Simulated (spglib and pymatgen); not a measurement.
```cif
data_Cs8F24Tl8
_chemical_formula_sum 'Cs8 Tl8 F24'
_space_group_name_H-M_alt 'Fm-3m'
_space_group_IT_number 225
_space_group_name_Hall '-F 4 2 3'
_cell_length_a 9.55995
_cell_length_b 9.55995
_cell_length_c 9.55995
_cell_angle_alpha 90.000
_cell_angle_beta 90.000
_cell_angle_gamma 90.000
loop_
_atom_site_label
_atom_site_type_symbol
_atom_site_symmetry_multiplicity
_atom_site_Wyckoff_symbol
_atom_site_fract_x
_atom_site_fract_y
_atom_site_fract_z
_atom_site_occupancy
Cs1 Cs 8 c 0.25000 0.25000 0.25000 1
Tl1 Tl 4 b 0.50000 0.50000 0.50000 1
Tl2 Tl 4 a 0.00000 0.00000 0.00000 1
F1 F 24 e 0.00000 0.00000 0.22766 1
```

Q: Decompose the zone-centre vibrations into irreducible representations and say which are IR or Raman active.

A: Point group m-3m, 10 atoms in the primitive cell, 30 modes. Γ = A1g + Eg + T1g + 2T2g + 5T1u + T2u. Acoustic: T1u. IR active: 4T1u. Raman active: A1g + Eg + 2T2g. Silent: T1g + T2u. (Labels as in phonopy's character tables, standard setting.)

The structure is the DFT-relaxed one (GGA, GGA+U or r2SCAN) of Materials Project entry mp-1078203. Worked out with spglib and pymatgen to 0.01 Å.
